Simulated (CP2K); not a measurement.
**Worked example: self-consistent single point of RuPt (P1, 2 atoms in the cell) in CP2K**

Method of the run: PBEsol, GPW, DZVP-MOLOPT-SR-GTH basis, GTH-PBE potentials (GTH_POTENTIALS) (CP2K).

The input file:

```
&GLOBAL
  PROJECT scf
  RUN_TYPE ENERGY_FORCE
  PRINT_LEVEL MEDIUM
&END GLOBAL
&FORCE_EVAL
  METHOD Quickstep
  STRESS_TENSOR ANALYTICAL
  &DFT
    BASIS_SET_FILE_NAME BASIS_MOLOPT
    POTENTIAL_FILE_NAME GTH_POTENTIALS
    &QS
      METHOD GPW
      EPS_DEFAULT 1E-10
    &END QS
    &MGRID
      CUTOFF 500
      REL_CUTOFF 40
      NGRIDS 5
    &END MGRID
    &SCF
      SCF_GUESS ATOMIC
      EPS_SCF 1E-7
      MAX_SCF 100
      ADDED_MOS 7
      &DIAGONALIZATION
        ALGORITHM STANDARD
      &END DIAGONALIZATION
      &MIXING
        METHOD BROYDEN_MIXING
        ALPHA 0.3
        NBUFFER 8
        BETA 1.5
      &END MIXING
      &SMEAR ON
        METHOD FERMI_DIRAC
        ELECTRONIC_TEMPERATURE [K] 1160.45
      &END SMEAR
    &END SCF
    &KPOINTS
      SCHEME MONKHORST-PACK 9 9 6
      GAMMA_CENTERED T
    &END KPOINTS
    &XC
      &XC_FUNCTIONAL
        &PBE
          PARAMETRIZATION PBESOL
        &END PBE
      &END XC_FUNCTIONAL
    &END XC
    &PRINT
      &MO
        EIGENVALUES T
        OCCUPATION_NUMBERS T
        NDIGITS 8
        FILENAME mo
        &EACH
          QS_SCF 0
        &END EACH
        ADD_LAST NUMERIC
      &END MO
      &MULLIKEN ON
      &END MULLIKEN
    &END PRINT
  &END DFT
  &SUBSYS
    &CELL
      ABC 2.74633000 2.74633000 3.91487000
      ALPHA_BETA_GAMMA 90.00000000 90.00000000 90.00000000
      PERIODIC XYZ
    &END CELL
    &COORD
      SCALED
      Ru      -0.02093900     0.00228500     0.00204300
      Pt       0.52093900     0.49771500     0.49795700
    &END COORD
    &KIND Ru
      BASIS_SET DZVP-MOLOPT-SR-GTH-q16
      POTENTIAL GTH-PBE-q16
    &END KIND
    &KIND Pt
      BASIS_SET DZVP-MOLOPT-SR-GTH-q18
      POTENTIAL GTH-PBE-q18
    &END KIND
  &END SUBSYS
  &PRINT
    &FORCES ON
    &END FORCES
    &STRESS_TENSOR ON
    &END STRESS_TENSOR
  &END PRINT
&END FORCE_EVAL
```

Log, with long lists cut:

```
 GLOBAL| Method name                                                        CP2K
 GLOBAL| Project name                                                        scf
 GLOBAL| Run type                                                   ENERGY_FORCE

 CELL| Volume [angstrom^3]:                                            29.527235
 CELL| Vector a [angstrom]:       2.746     0.000     0.000   |a| =     2.746330
 CELL| Vector b [angstrom]:       0.000     2.746     0.000   |b| =     2.746330
 CELL| Vector c [angstrom]:       0.000     0.000     3.915   |c| =     3.914870
 CELL| Angle (b,c), alpha [degree]:                                    90.000000
 CELL| Angle (a,c), beta  [degree]:                                    90.000000
 CELL| Angle (a,b), gamma [degree]:                                    90.000000
 CELL| Numerically orthorhombic:                                             YES
 CELL| Periodicity                                                           XYZ

 DFT| Spin restricted Kohn-Sham (RKS) calculation                            RKS
 DFT| Multiplicity                                                             1
 DFT| Number of spin states                                                    1
 DFT| Charge                                                                   0
 DFT| XC density smoothing                                                  NONE
 DFT| XC derivatives                                                          PW

 QS| Method:                                                                 GPW
 QS| Density plane wave grid type                        NON-SPHERICAL FULLSPACE
 QS| Number of grid levels:                                                    5
 QS| Density cutoff [a.u.]:                                                250.0
 QS| Multi grid cutoff [a.u.]: 1) grid level                               250.0
   [... lines left out ...]
 BRILLOUIN| Wavefunction type                                            COMPLEX
 BRILLOUIN| List of Kpoints [2 Pi/Bohr]                                      244
 BRILLOUIN| Number           Weight            X              Y              Z
 BRILLOUIN|     1           0.00412       -0.44444       -0.44444       -0.33333
 BRILLOUIN|     2           0.00412       -0.44444       -0.44444       -0.16667
 BRILLOUIN|     3           0.00412       -0.44444       -0.44444        0.00000
   [... 241 lines left out ...]
 *******************************************************************************

 Extrapolation method: initial_guess

 Re-scaling the density matrix to get the right number of electrons
                  # Electrons              Trace(P)               Scaling factor
                           34                34.000                        1.000

 Number of electrons:                                                         34
 Number of occupied orbitals:                                                 17
 Number of molecular orbitals:                                                24

 Number of orbital functions:                                                 52
 Number of independent orbital functions:                                     52
 SCF WAVEFUNCTION OPTIMIZATION

  Step     Update method      Time    Convergence         Total energy    Change
     1 NoMix/Diag. 0.30E+00      -     0.60153459      -215.3373545296 -2.15E+02
     2 Broy./Diag. 0.30E+00      -     0.08038266      -217.9284429103 -2.59E+00
     3 Broy./Diag. 0.30E+00      -     0.07775229      -216.4690090562  1.46E+00
     4 Broy./Diag. 0.30E+00      -     0.03258008      -215.1078830044  1.36E+00
     5 Broy./Diag. 0.30E+00      -     0.01050279      -214.6480351559  4.60E-01
     6 Broy./Diag. 0.30E+00      -     0.00540054      -214.6759929980 -2.80E-02
     7 Broy./Diag. 0.30E+00      -     0.00269540      -214.6828737911 -6.88E-03
   [... 6 lines left out ...]
    14 Broy./Diag. 0.30E+00      -     0.00000108      -214.6826107305 -7.20E-06
    15 Broy./Diag. 0.30E+00      -     0.00000107      -214.6826111644 -4.34E-07
    16 Broy./Diag. 0.30E+00      -     0.00000013      -214.6826127108 -1.55E-06
    17 Broy./Diag. 0.30E+00      -     0.00000013      -214.6826131526 -4.42E-07
    18 Broy./Diag. 0.30E+00      -     0.00000003      -214.6826127543  3.98E-07
  *** SCF run converged in    18 steps ***

  Electronic density on regular grids:        -33.9999999996        0.0000000004
  Core density on regular grids:               33.9999999982       -0.0000000018
  Total charge density on r-space grids:       -0.0000000014
  Total charge density g-space grids:          -0.0000000014

  Overlap energy of the core charge distribution:               0.00000000002923
  Self energy of the core charge distribution:               -350.74223133485174
  Core Hamiltonian energy:                                     79.52725753624301
  Hartree energy:                                              78.09760388230241
  Exchange-correlation energy:                                -21.56156692585983
  Electronic entropic energy:                                  -0.00367591223588
  Fermi energy:                                                 0.61195056261862

  Total energy:                                              -214.68261275432855
  Total energy (extrapolated to T->0):                       -214.68077479821059

                     Mulliken Population Analysis

 #  Atom  Element  Kind  Atomic population                           Net charge
       1     Ru       1         15.537581                              0.462419
       2     Pt       2         18.462419                             -0.462419
 # Total charge                             34.000000                  0.000000

 ENERGY| Total FORCE_EVAL ( QS ) energy [hartree]           -214.682612397007802

 FORCES| Atomic forces [hartree/bohr]
 FORCES|   Atom     x               y               z               |f|
 FORCES|      1  1.24679574E-02 -1.36839296E-03 -2.84344376E-03   1.28610899E-02
 FORCES|      2 -1.24858106E-02  1.35550619E-03  2.83712449E-03   1.28756413E-02
 FORCES| Sum    -1.78532058E-05 -1.28867636E-05 -6.31927025E-06
 FORCES| Total atomic force                                       2.29071782E-05

 STRESS| Analytical stress tensor [bar]
 STRESS|                        x                   y                   z
 STRESS|      x       -1.03636873761E+05  -2.01778793155E+03  -4.43434407578E+03
 STRESS|      y       -2.01778793155E+03  -1.00655845831E+05   5.02355018863E+02
 STRESS|      z       -4.43434407578E+03   5.02355018863E+02  -9.74507683008E+04
 STRESS| 1/3 Trace                                            -1.00581162631E+05
```

The run converged in 18 iterations.

The starting cell comes from a database of computed structures (which also holds hypothetical and non-ambient phases and stackings), without a prior relaxation at this level. Its atoms were displaced at random from the sites of space group no. 123. Spin polarisation is off. Values carry the incompleteness of an atom-centred basis. The potentials were made for another functional than the one used. With a pressure of about -10 GPa the cell is away from its equilibrium volume at this level.

Cost on one core of a shared machine: roughly 50 s.
